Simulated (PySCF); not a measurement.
Gas-phase reaction: 4 Al + 2 CH4 + NH3 → Al(CH3)2NH2 + 3 AlH

Method: PySCF energies plus ideal-gas RRHO corrections (1 bar). † marks an energy on the PBE0/def2-TZVP geometry and frequencies. Open shells (unrestricted): Al (multiplicity 2); the rest are closed-shell singlets. Spin-orbit splitting is ignored; it lowers the true energy and changes the entropy of Al. B3LYP is the form with VWN-RPA correlation. Al(CH3)2NH2: computed as isolated molecules; such fragments, hydroxides, amides, oligomers or adducts are transient or little studied in the gas.

LDA/def2-TZVP† gives ΔH°(298 K) = -589 kJ.

Q: What do HF/def2-TZVP†, B3LYP/def2-TZVP†, BLYP/def2-TZVP† give?

A: HF/def2-TZVP†: -330 kJ; B3LYP/def2-TZVP†: -487 kJ; BLYP/def2-TZVP†: -473 kJ. For scale, ΔH°(298 K) is -589 kJ at this level, -559 kJ at ωB97M-V/def2-TZVP†, and runs from -589 to -315 kJ over the 18 levels computed.
